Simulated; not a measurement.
# The stack of blue phosphorene under Ta2CCl2 MXene, shifted by two thirds of the diagonal between two gates, part 2 of 3

How do the bands of the stack of blue phosphorene under Ta2CCl2 MXene, shifted by two thirds of the diagonal follow a displacement field between two gates?

Plane-wave DFT, PBE-D3(BJ), built-in PAW.

So far. Step 2 (Relaxation): The lattice constant a goes from 3.253 to 3.277 Å.

### Step 3. Gated layer, displacement field 0, start network

The slab is cut off from its images along the normal. Two sheets of opposite charge stand for the gates, so the stack stays neutral in a displacement field; barriers ahead of the sheets keep electrons from leaking to them. The uncharged case sets the zero.

The cell differs from the one that the last finished run ended in (c 51.819 → 50.579 Å).

input.yaml

```yaml
crystal:
  lattice:
    - [3.2771740012, 0.0, 0.0]
    - [-1.6385870006, 2.8381159377, 0.0]
    - [0.0, 0.0, 50.5786186178]
  atoms:
    - { symbol: P, position: [0.6666666667, 0.3333333333, 0.3993782462] }
    - { symbol: P, position: [0.3333333333, 0.6666666667, 0.4237770757] }
    - { symbol: Cl, position: [0.0, 0.0, 0.4865330541] }
    - { symbol: Ta, position: [0.3333333333, 0.6666666667, 0.5221079601] }
    - { symbol: C, position: [0.6666666667, 0.3333333333, 0.5434612362] }
    - { symbol: Ta, position: [0.0, 0.0, 0.5646909273] }
    - { symbol: Cl, position: [0.3333333333, 0.6666666667, 0.6006217538] }
  periodic: [true, true, false]
  symmetry: { detect: true }
kpoints:
  mp_grid: { grid: [54, 54, 1] }
  band_path:
    path: [[0, 0, 0], [0.5, 0, 0], [0.33333333, 0.33333333, 0], [0, 0, 0]]
    npoints: 16
hamiltonian:
  xc: pbe
  dispersion: d3bj
scf:
  occupations: { method: fermi_dirac, width: 0.02585 }
  convergence: { dr2_threshold: 1.0e-10 }
output:
  forces: true
  eigenvalues: true
  dos: { projected: true, e_range: [-3, 3], de: 0.01 }
  write_potential: true
  write_density: true
  volumetric_format: npy
  elf: true
external_charges:
  - { charge: 0, barrier: 10, axis: 3, height: 33.879, sigma: 0.25 }
  - { charge: 0, barrier: 10, axis: 3, height: 16.7, sigma: 0.25 }
```

Launch:

```sh
> dft run input.yaml --threads 4 --pin off --max-ram 12288MiB --backend cpu --events-out ev --progress --plain --runs-dir out
```

Numbers of over 12 decimals in the logs are rounded to 6 here.

The log of the run:

```text
[...]
Crystal: 7 atoms, lattice volume = 470.432 Å³
Basis set: ecut = 420 eV, 9361 PW (Γ), exchange–correlation on 48×48×720 points (8 copies of the dense FFT grid, shifted against one another)
Bands: 34, of which v1, the nominal top of the filled ones, is band 27 counted from 1 (26 counted from 0)
Symmetry: 6 space group operations
[...]
k-points: 271 of 2916 (time reversal used)
[...]
SCF iter   1: F=—  HF=-23792.590081 eV  |F-HF|=—  |Δ(HF+E_count)|=         —  Δρ=4.20e-3  dr2=1.02e0  ethr=1.77e-3  ⟨swp⟩=15.8  Hψ=83238  notcnv=0  defer=51
[...]
SCF iter  18: F=-23792.448064 eV  HF=-23792.448064 eV  |F-HF|=2.98e-10  |Δ(HF+E_count)|=  3.27e-11  Δρ=1.07e-8  dr2=1.28e-12  ethr=1.00e-12  ⟨swp⟩=27.7  Hψ=93569  notcnv=0
SCF 1 converged in 18 iterations: F = -23792.448064 eV  dr2 = 1.28e-12
[...]
NSCF: frozen V_eff on 49 k-points
WARN: The output density's exchange-correlation potential varies sharply where the density is thin. Do not read a vacuum level from v_tot or v_xc, or from such a field of the output density. On a cell that repeats whose density bears no net charge and no dipole along the vacuum's axis use v_es (v_loc + v_h of the components); under efield.dipole_correction with no amplitude use v_es + v_field, which holds any externa [...]
SCF converged after 18 iterations
Free energy (F): -23792.448064 eV
[...]
Internal energy: -23792.444706 eV  (E = F + TS)
E sigma→0 (E₀):  -23792.446385 eV
Entropy (-TS):   -0.003358 eV (-0.480 meV/atom)
Fermi energy:    -3.977020 eV
[...]
--- Forces (eV/Å), atoms and charges each counted from 1 ---
  atom   1  P      0.00000000     0.00000000    -0.01745741
  atom   2  P      0.00000000    -0.00000000     0.02655003
  atom   3  Cl    -0.00000000     0.00000000    -0.01501018
  atom   4  Ta     0.00000000    -0.00000000     0.02757246
  atom   5  C      0.00000000    -0.00000000    -0.00300848
  atom   6  Ta    -0.00000000     0.00000000    -0.01039104
  atom   7  Cl     0.00000000     0.00000000    -0.00225669
  external charge   1     0.00000000     0.00000000     0.00256121
  external charge   2     0.00000000     0.00000000    -0.00855978
  max |Σ_I F_I| component, the external charges' with the atoms': 1.23e-7 eV/Å
--- Band table (eV; the first three rows and the last of 271) ---
  k-point 0: bands = [... 23 lower, -5.9781, -5.9781, -5.7198, -5.7198, -4.4114, -2.7937, -2.7937, -2.7058, ... 3 higher]
  k-point 1: bands = [... 23 lower, -6.0311, -5.9916, -5.7261, -5.7098, -4.4096, -2.8416, -2.7929, -2.6435, ... 3 higher]
  k-point 2: bands = [... 23 lower, -6.0570, -6.0313, -5.7456, -5.6802, -4.4042, -2.9101, -2.7902, -2.5335, ... 3 higher]
  k-point 270: bands = [... 23 lower, -7.5831, -7.5549, -4.9526, -4.6320, -4.6118, -3.6189, -2.2358, -1.7707, ... 3 higher]
```

Elapsed: 4.2 min, on 4 threads of Arm Neoverse V2, shared host; peak memory 3 GiB; 17 min of CPU time.

This step gave:

```
energy at zero smearing                                                             : -23792.4464 eV
potential beyond the upper barrier and gate, less the barrier, from the Fermi level : 3.656 eV
```

Running mean over a fixed 2.7 Å (it still follows the layers) of the planar mean; beyond a gate it holds the 10 eV model barrier. Electron's electrostatic potential energy less the Fermi level against z:

z (Å), electron's electrostatic potential energy less the Fermi level (eV) and a bar from the least value:
```
        4       14.3 ##############################
        5       14.3 ##############################
        6       14.3 ##############################
        7       14.3 ##############################
        8       14.3 ##############################
        9       14.3 ##############################
       10       14.3 ##############################
       11       14.3 ##############################
       12       14.3 ##############################
       13       14.3 ##############################
       14       14.3 ##############################
       15       14.3 ##############################
       16       11.9 ###########################
       17        8.1 #######################
       18        4.2 ###################
       19       -0.9 ##############
       20       -6.9 #######
       21      -10.1 ####
       22       -4.8 #########
       23       -0.7 ##############
       24       -2.7 ############
       25       -7.8 ######
       26      -11.4 ##
       27      -13.5 
       28      -13.4 
       29      -11.3 ##
       30       -7.6 ######
       31       -2.6 ############
       32        1.9 #################
       33        5.3 ####################
       34        9.1 ########################
       35       12.8 ############################
       36       13.7 #############################
       37       13.7 #############################
       38       13.7 #############################
       39       13.7 #############################
       40       13.7 #############################
       41       13.7 #############################
       42       13.7 #############################
       43       13.7 #############################
       44       13.7 #############################
       45       13.7 #############################
       46       13.7 #############################
```

The density of states has structure finer than the step of the table below, so its rows give means over 0.1 eV, whole bins alone (the curve runs from -3 to 1.63 eV). Peaks (eV: height): -2.04: 4.20, -1.86: 7.57, -1.42: 3.82, 0.80: 4.97, 1.18: 9.54, 1.51: 5.34, 1.62: 7.55.

Density of states against energy, zero at the Fermi level; means over each step:

| energy (eV) | density of states (states/eV a cell) |
| --- | --- |
| -2.9 | 2.21 |
| -2.8 | 2.19 |
| -2.7 | 2.20 |
| -2.6 | 2.28 |
| -2.5 | 2.47 |
| -2.4 | 2.68 |
| -2.3 | 2.19 |
| -2.2 | 1.84 |
| -2.1 | 2.47 |
| -2.0 | 2.56 |
| -1.9 | 4.80 |
| -1.8 | 2.82 |
| -1.7 | 0.510 |
| -1.6 | 0.549 |
| -1.5 | 0.681 |
| -1.4 | 2.28 |
| -1.3 | 1.62 |
| -1.2 | 1.35 |
| -1.1 | 1.20 |
| -1.0 | 1.09 |
| -0.9 | 0.993 |
| -0.8 | 0.985 |
| -0.7 | 0.958 |
| -0.6 | 0.863 |
| -0.5 | 0.821 |
| -0.4 | 1.82 |
| -0.3 | 1.76 |
| -0.2 | 1.52 |
| -0.1 | 1.42 |
| 0.0 | 1.51 |
| 0.1 | 1.81 |
| 0.2 | 1.83 |
| 0.3 | 1.87 |
| 0.4 | 2.10 |
| 0.5 | 2.11 |
| 0.6 | 2.17 |
| 0.7 | 2.97 |
| 0.8 | 4.14 |
| 0.9 | 3.94 |
| 1.0 | 3.88 |
| 1.1 | 4.58 |
| 1.2 | 6.10 |
| 1.3 | 3.55 |
| 1.4 | 4.57 |
| 1.5 | 4.88 |

Projected DOS per atom over height of the atomic layer and energy from the Fermi level. Layers: P P Cl Ta C Ta Cl from below.

Ten even steps from '_' (0.00 states/eV) to '@' (1.50 states/eV), each cell a mean:
```
++++..@@..@@..
::::..%%__%%..
++++..@@__@@..
----..##__##..
----__==__++__
--::__::__--__
::::__::__--__
....__--__--__
______--__--__
______==__==__
______::__::__
______::__::__
______::__::__
______--__--__
______==__==__
______..__..__
%%%%__::__::__
++++__::__::__
----__::__::__
----__--__--__
----__::__::__
====__::__::__
```
Columns: height of the atomic layer (Å) from 20.2 to 30.4 (not evenly spaced); rows upwards: energy from the Fermi level (eV) from -2.98 to 1.62.

The electronic bands at the labelled points (eV, zero at the Fermi level):

| point | band 24 | band 25 | band 26 | band 27 | band 28 | band 29 | band 30 | band 31 |
| --- | --- | --- | --- | --- | --- | --- | --- | --- |
| Γ | -2.00 | -2.00 | -1.74 | -1.74 | -0.43 | 1.18 | 1.18 | 1.27 |
| halfway | -3.34 | -2.98 | -1.86 | -0.45 | -0.19 | 0.39 | 0.91 | 1.54 |
| M | -4.15 | -3.92 | -3.19 | 0.12 | 1.45 | 1.51 | 1.59 | 1.87 |
| halfway | -4.37 | -3.16 | -2.65 | 0.19 | 0.79 | 1.15 | 1.79 | 2.21 |
| K | -3.61 | -3.58 | -0.98 | -0.66 | -0.63 | 0.36 | 1.74 | 2.21 |
| halfway | -4.60 | -2.42 | -1.80 | -1.43 | 0.75 | 1.23 | 1.30 | 1.74 |
| Γ | -2.00 | -2.00 | -1.74 | -1.74 | -0.43 | 1.18 | 1.18 | 1.27 |

Electrostatic potential energy in the ca plane at fractional y = 0.667, with atoms of P and Ta and Cl within 0.2 Å of it. With pseudopotentials it is smooth inside the atoms' cores, unlike the true potential.

Ten even steps from '0' (-63 eV) to '9' (0 eV), each cell a mean:
```
99999988889999999998889888888766789999999999
99999987789999999998889999988766789999999999
99999988888899999998888888888877889999999999
99999999886578999999988644688888887668999999
99999999861027999999986300368999984224899999
99999999840005999999985100158999972002799999
99999999840016999999986200168999973013899999
99999999874358999999987522478888886446999999
99999998888889999999988766788877888889999999
```
Columns run along c (16.0 Å, from fractional 0.35 to 0.66 of the cell; values clipped at the 3rd and 97th percentile), rows up along a (3.3 Å). Atoms in or near the plane, at fractional coordinates: P at (0.42, 0.33), Ta at (0.52, 0.33), Cl at (0.60, 0.33).

ELF in the ca plane at fractional y = 0.667, with atoms of P and Ta and Cl within 0.2 Å of it. It is the smooth field of the valence electrons, not physical close to the nuclei.

Ten even steps from '0' (0.00) to '9' (0.96), each cell a mean:
```
00246777665321001478874123465223212222100000
00247877654211001578874223565223211110000000
00135666666554200367763112355222124565310000
00012345677788720134431355334321158888752000
00000013564379950001112666622321378789874100
00000002440059971000014732742322477458974100
00000012552069960000113744632321378669974100
00001124677689840013321566423321268889863100
00023556677777510256652122244321136887531000
```
Columns run along c (16.0 Å, from fractional 0.35 to 0.66 of the cell), rows up along a (3.3 Å). Atoms in or near the plane, at fractional coordinates: P at (0.42, 0.33), Ta at (0.52, 0.33), Cl at (0.60, 0.33).

Valence density in the ca plane at fractional y = 0.667, with atoms of P and Ta and Cl within 0.2 Å of it. It is the smooth field of the valence electrons, not physical close to the nuclei.

Values in e/Å³, 5 rows by 16 columns, each cell a mean:
```
0.1 0.4 0.3 0.1 0.0 0.4 0.4 0.2 0.5 0.7 0.4 0.1 0.1 0.0 0.0 0.0
0.1 0.4 0.4 0.2 0.0 0.3 0.3 0.5 0.5 0.5 0.3 0.4 0.2 0.0 0.0 0.0
0.0 0.3 0.5 0.5 0.1 0.1 0.3 3.2 1.4 0.2 0.4 1.4 0.8 0.0 0.0 0.0
0.0 0.3 0.4 0.5 0.1 0.1 0.4 3.8 1.9 0.2 0.4 1.2 0.9 0.0 0.0 0.0
0.1 0.3 0.5 0.3 0.0 0.2 0.3 1.2 0.7 0.3 0.3 0.8 0.3 0.0 0.0 0.0
```
Columns run along c (16.0 Å, from fractional 0.37 to 0.69 of the cell), rows up along a (3.3 Å). Atoms in or near the plane, at fractional coordinates: P at (0.42, 0.33), Ta at (0.52, 0.33), Cl at (0.60, 0.33).

There is no gap.

### Step 4. Gated layer, displacement field 0.543 V/nm

input.yaml: that of step 3 with these lines changed.

```diff
@@ -29,3 +29,2 @@
   eigenvalues: true
-  dos: { projected: true, e_range: [-3, 3], de: 0.01 }
   write_potential: true
@@ -33,5 +32,6 @@
   volumetric_format: npy
-  elf: true
 external_charges:
   - { charge: 0, barrier: 10, axis: 3, height: 33.879, sigma: 0.25 }
+  - { charge: -0.00279, axis: 3, height: 35.379, sigma: 0.5 }
   - { charge: 0, barrier: 10, axis: 3, height: 16.7, sigma: 0.25 }
+  - { charge: 0.00279, axis: 3, height: 15.2, sigma: 0.5 }
```

The log of the run:

```text
[...]
Crystal: 7 atoms, lattice volume = 470.432 Å³
Basis set: ecut = 420 eV, 9361 PW (Γ), exchange–correlation on 48×48×720 points (8 copies of the dense FFT grid, shifted against one another)
Bands: 34, of which v1, the nominal top of the filled ones, is band 27 counted from 1 (26 counted from 0)
Symmetry: 6 space group operations
[...]
k-points: 271 of 2916 (time reversal used)
[...]
SCF iter   1: F=—  HF=-23796.312124 eV  |F-HF|=—  |Δ(HF+E_count)|=         —  Δρ=3.94e-2  dr2=1.80e1  ethr=3.10e-3  ⟨swp⟩=15.0  Hψ=81846  notcnv=0
[...]
SCF iter  16: F=-23792.449279 eV  HF=-23792.449279 eV  |F-HF|=2.87e-10  |Δ(HF+E_count)|=  4.22e-10  Δρ=5.77e-8  dr2=3.57e-11  ethr=1.00e-12  ⟨swp⟩=28.3  Hψ=100591  notcnv=0
SCF 1 converged in 16 iterations: F = -23792.449279 eV  dr2 = 3.57e-11
[...]
SCF converged after 16 iterations
Free energy (F): -23792.449279 eV
[...]
Internal energy: -23792.445854 eV  (E = F + TS)
E sigma→0 (E₀):  -23792.447566 eV
Entropy (-TS):   -0.003425 eV (-0.489 meV/atom)
Fermi energy:    -3.986613 eV
[...]
--- Forces (eV/Å), atoms and charges each counted from 1 ---
  atom   1  P      0.00000000     0.00000000    -0.01055405
  atom   2  P      0.00000000    -0.00000000     0.02009037
  atom   3  Cl    -0.00000000     0.00000000    -0.01666763
  atom   4  Ta     0.00000000    -0.00000000     0.02710198
  atom   5  C      0.00000000    -0.00000000    -0.00398162
  atom   6  Ta    -0.00000000     0.00000000     0.00314394
  atom   7  Cl    -0.00000000     0.00000000    -0.01275364
  external charge   1     0.00000000     0.00000000     0.00246145
  external charge   2     0.00000000     0.00000000    -0.00007577
  external charge   3     0.00000000     0.00000000    -0.00883828
  external charge   4     0.00000000     0.00000000     0.00007558
  max |Σ_I F_I| component, the external charges' with the atoms': 2.33e-6 eV/Å
--- Band table (eV; the first three rows and the last of 271) ---
  k-point 0: bands = [... 23 lower, -5.9934, -5.9934, -5.7284, -5.7284, -4.4193, -2.8013, -2.8013, -2.7128, ... 3 higher]
  k-point 1: bands = [... 23 lower, -6.0465, -6.0070, -5.7346, -5.7183, -4.4175, -2.8492, -2.8005, -2.6506, ... 3 higher]
  k-point 2: bands = [... 23 lower, -6.0790, -6.0466, -5.7541, -5.6887, -4.4121, -2.9176, -2.7979, -2.5404, ... 3 higher]
  k-point 270: bands = [... 23 lower, -7.5997, -7.5753, -4.9597, -4.6411, -4.6188, -3.6374, -2.2422, -1.7780, ... 3 higher]
```

The job ended after 4.2 min (4 threads; peak memory 3 GiB).

This step gave:

- energy at zero smearing: -23792.4476 eV
- potential beyond the upper barrier and gate, less the barrier, from the Fermi level: 3.888 eV

The electronic bands at the labelled points (eV, zero at the Fermi level):

```csv
point,band 24,band 25,band 26,band 27,band 28,band 29,band 30,band 31
Γ,-2.01,-2.01,-1.74,-1.74,-0.43,1.19,1.19,1.27
halfway,-3.34,-2.98,-1.87,-0.45,-0.18,0.39,0.91,1.54
M,-4.15,-3.92,-3.20,0.11,1.46,1.50,1.59,1.88
halfway,-4.38,-3.17,-2.65,0.19,0.79,1.14,1.79,2.21
K,-3.61,-3.59,-0.97,-0.65,-0.63,0.35,1.74,2.21
halfway,-4.61,-2.42,-1.81,-1.43,0.75,1.23,1.30,1.73
Γ,-2.01,-2.01,-1.74,-1.74,-0.43,1.19,1.19,1.27
```

There is no gap.

Of the bands kept, 2 cross the Fermi level on this path.

### Step 5. Gated layer, displacement field 1.09 V/nm

input.yaml: that of step 4 with these lines changed.

```diff
@@ -34,4 +34,4 @@
   - { charge: 0, barrier: 10, axis: 3, height: 33.879, sigma: 0.25 }
-  - { charge: -0.00279, axis: 3, height: 35.379, sigma: 0.5 }
+  - { charge: -0.005581, axis: 3, height: 35.379, sigma: 0.5 }
   - { charge: 0, barrier: 10, axis: 3, height: 16.7, sigma: 0.25 }
-  - { charge: 0.00279, axis: 3, height: 15.2, sigma: 0.5 }
+  - { charge: 0.005581, axis: 3, height: 15.2, sigma: 0.5 }
```

The log of the run:

```text
[...]
Crystal: 7 atoms, lattice volume = 470.432 Å³
Basis set: ecut = 420 eV, 9361 PW (Γ), exchange–correlation on 48×48×720 points (8 copies of the dense FFT grid, shifted against one another)
Bands: 34, of which v1, the nominal top of the filled ones, is band 27 counted from 1 (26 counted from 0)
Symmetry: 6 space group operations
[...]
k-points: 271 of 2916 (time reversal used)
[...]
--- Band table (eV; the first three rows and the last of 271) ---
  k-point 0: bands = [... 23 lower, -6.0087, -6.0087, -5.7376, -5.7376, -4.4279, -2.8096, -2.8096, -2.7205, ... 3 higher]
  k-point 1: bands = [... 23 lower, -6.0619, -6.0223, -5.7438, -5.7275, -4.4261, -2.8574, -2.8088, -2.6583, ... 3 higher]
  k-point 2: bands = [... 23 lower, -6.1011, -6.0620, -5.7633, -5.6979, -4.4207, -2.9258, -2.8062, -2.5480, ... 3 higher]
  k-point 270: bands = [... 23 lower, -7.6165, -7.5957, -4.9675, -4.6508, -4.6265, -3.6560, -2.2492, -1.7859, ... 3 higher]
[key lines of the parts left out:]
SCF converged after 18 iterations
Free energy (F): -23792.449339 eV
Fermi energy:    -3.996882 eV
```

Wall time 4.3 min (4 threads); peak memory 3 GiB.

The electronic bands at the labelled points (eV, zero at the Fermi level):

```csv
point,band 24,band 25,band 26,band 27,band 28,band 29,band 30,band 31
Γ,-2.01,-2.01,-1.74,-1.74,-0.43,1.19,1.19,1.28
halfway,-3.35,-2.98,-1.88,-0.44,-0.18,0.38,0.91,1.54
M,-4.16,-3.92,-3.21,0.11,1.46,1.49,1.59,1.88
halfway,-4.39,-3.18,-2.65,0.19,0.79,1.13,1.79,2.21
K,-3.62,-3.60,-0.97,-0.65,-0.63,0.34,1.75,2.21
halfway,-4.61,-2.42,-1.82,-1.43,0.75,1.23,1.31,1.73
Γ,-2.01,-2.01,-1.74,-1.74,-0.43,1.19,1.19,1.28
```

There is no gap.

Of the bands kept, 2 cross the Fermi level on this path.

(Part 2 of 3 ends here.)

[Logs are printed without paths, hosts, clocks, repeated set-up lines and the standing remarks that a program may print on its own settings, such as how far it seeks lower states.]

[Hosts, paths, dates, database ids (printed as entryN), source tags and the programs' standing remarks are cut or masked in the printed files.]

[Maps of the electrostatic potential energy from the program leave out the sawtooth potential of an applied field or a dipole correction, so their vacuum need not be flat; planar profiles and work functions include it.]

[The density of states shown here was stored with 400 of the rows of the run's finer table, so its peaks can read low, often by over a quarter, or be missed, and its means over a window can be off by a tenth or more.]
